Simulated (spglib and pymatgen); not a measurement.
Space group I4/mmm (No. 139); a = b = 5.392 Å, c = 17.310 Å, α = β = γ = 90.00°

```csv
atom,site,symmetry,x,y,z
Cs,4e,4mm,0.0000,0.0000,0.3565
Ca,2a,4/mmm,0.0000,0.0000,0.0000
Cl,4e,4mm,0.0000,0.0000,0.1577
Cl,4c,mmm.,0.0000,0.5000,0.0000
```

Question: Decompose the zone-centre vibrations into irreducible representations and say which are IR or Raman active.

Answer: Point group 4/mmm, 7 atoms in the primitive cell, 21 modes. Γ = 2A1g + 2Eg + 4A2u + B2u + 5Eu. Acoustic: A2u + Eu. IR active: 3A2u + 4Eu. Raman active: 2A1g + 2Eg. Silent: B2u. (Labels as in phonopy's character tables, standard setting.)

Coordinates from mp-1025185 of the Materials Project (computed, not measured). Worked out with spglib and pymatgen to 0.01 Å.
